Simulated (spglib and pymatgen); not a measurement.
Space group Cmcm (No. 63); a = 3.853 Å, b = 14.908 Å, c = 10.147 Å, α = 90.00°, β = 90.00°, γ = 90.00°

| atom | site | symmetry | x | y | z |
|---|---|---|---|---|---|
| Hf | 4a | 2/m.. | 0.0000 | 0.0000 | 0.0000 |
| Tl | 4c | m2m | 0.0000 | 0.2481 | 0.2500 |
| Cu | 4c | m2m | 0.0000 | 0.5355 | 0.2500 |
| Se | 8f | m.. | 0.0000 | 0.6235 | 0.0488 |
| Se | 4c | m2m | 0.0000 | 0.0666 | 0.7500 |

### Question
Generate every atomic position in the conventional cell.

### Answer
24 atoms, in fractional coordinates:

```json
[
 {"atom": "Hf", "x": "0.0000", "y": "0.0000", "z": "0.0000"},
 {"atom": "Hf", "x": "0.0000", "y": "0.0000", "z": "0.5000"},
 {"atom": "Hf", "x": "0.5000", "y": "0.5000", "z": "0.0000"},
 {"atom": "Hf", "x": "0.5000", "y": "0.5000", "z": "0.5000"},
 {"atom": "Tl", "x": "0.0000", "y": "0.2481", "z": "0.2500"},
 {"atom": "Tl", "x": "0.0000", "y": "0.7519", "z": "0.7500"},
 {"atom": "Tl", "x": "0.5000", "y": "0.2519", "z": "0.7500"},
 {"atom": "Tl", "x": "0.5000", "y": "0.7481", "z": "0.2500"},
 {"atom": "Cu", "x": "0.0000", "y": "0.4645", "z": "0.7500"},
 {"atom": "Cu", "x": "0.0000", "y": "0.5355", "z": "0.2500"},
 {"atom": "Cu", "x": "0.5000", "y": "0.0355", "z": "0.2500"},
 {"atom": "Cu", "x": "0.5000", "y": "0.9645", "z": "0.7500"},
 {"atom": "Se", "x": "0.0000", "y": "0.3765", "z": "0.5488"},
 {"atom": "Se", "x": "0.0000", "y": "0.3765", "z": "0.9512"},
 {"atom": "Se", "x": "0.0000", "y": "0.6235", "z": "0.0488"},
 {"atom": "Se", "x": "0.0000", "y": "0.6235", "z": "0.4512"},
 {"atom": "Se", "x": "0.5000", "y": "0.1235", "z": "0.0488"},
 {"atom": "Se", "x": "0.5000", "y": "0.1235", "z": "0.4512"},
 {"atom": "Se", "x": "0.5000", "y": "0.8765", "z": "0.5488"},
 {"atom": "Se", "x": "0.5000", "y": "0.8765", "z": "0.9512"},
 {"atom": "Se", "x": "0.0000", "y": "0.0666", "z": "0.7500"},
 {"atom": "Se", "x": "0.0000", "y": "0.9334", "z": "0.2500"},
 {"atom": "Se", "x": "0.5000", "y": "0.4334", "z": "0.2500"},
 {"atom": "Se", "x": "0.5000", "y": "0.5666", "z": "0.7500"}
]
```

Structure: Materials Project mp-9397, relaxed with DFT. Analysis: spglib and pymatgen, 0.01 Å.
